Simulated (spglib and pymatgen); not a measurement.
**CaReN$_{3}$: a form to analyse**

This cell was written in a non-standard basis with a shifted origin.

```xyz
20
Lattice="-7.6187 4.8994 5.8307 8.7915 0.0000 5.8307 -5.4701 4.8994 0.0000" Properties=species:S:1:pos:R:3 pbc="T T T"
Ca    -6.2660     6.4419     3.5184
Ca    -1.8703     3.6426     6.4337
Ca     4.6741     0.4413     3.5184
Ca     3.5998     2.5414     6.4337
N     -4.0030     4.5359     1.7931
N     -6.9227     8.3279     8.8275
N     -2.2880     3.4285     4.0400
N     -5.6661     6.9257     5.9382
N     -5.0774     4.4475     4.7085
N     -3.3623     5.5548     6.9554
N     -0.3783     5.5548     5.9121
N     -1.2703     6.9571     8.8536
N      1.3368     4.4475     8.1590
N     -1.3959     2.0263     1.0986
N      2.9998     2.0576     4.0139
N      2.4111     4.5359     5.2436
Re     1.2735     5.3641     6.5237
Re    -3.9397     3.6193     3.4284
Re    -5.0141     5.3641     6.3438
Re    -5.2709     8.5187     9.4391
```

Problem. Determine the space group and list the independent atoms.

Solution. Monoclinic, point group 2/m, Pearson symbol mS40; the primitive cell holds 20 atoms. Sites, in one of the equivalent choices of origin:

Space group C2/c (No. 15); a = 10.940 Å, b = 9.799 Å, c = 6.214 Å, α = 90.00°, β = 110.23°, γ = 90.00°

```
atom  site  symmetry       x       y       z
----  ----  --------  ------  ------  ------
Ca      4e         2  0.0000  0.0867  0.2500
Ca      4e         2  0.0000  0.6990  0.2500
Re      8f         1  0.2096  0.4110  0.2346
N       8f         1  0.3513  0.0045  0.5459
N       8f         1  0.1188  0.1085  0.6605
N       8f         1  0.1363  0.2516  0.1650
```

Structure: Materials Project mp-989606, relaxed with DFT. (spglib and pymatgen; tolerance 0.01 Å.)
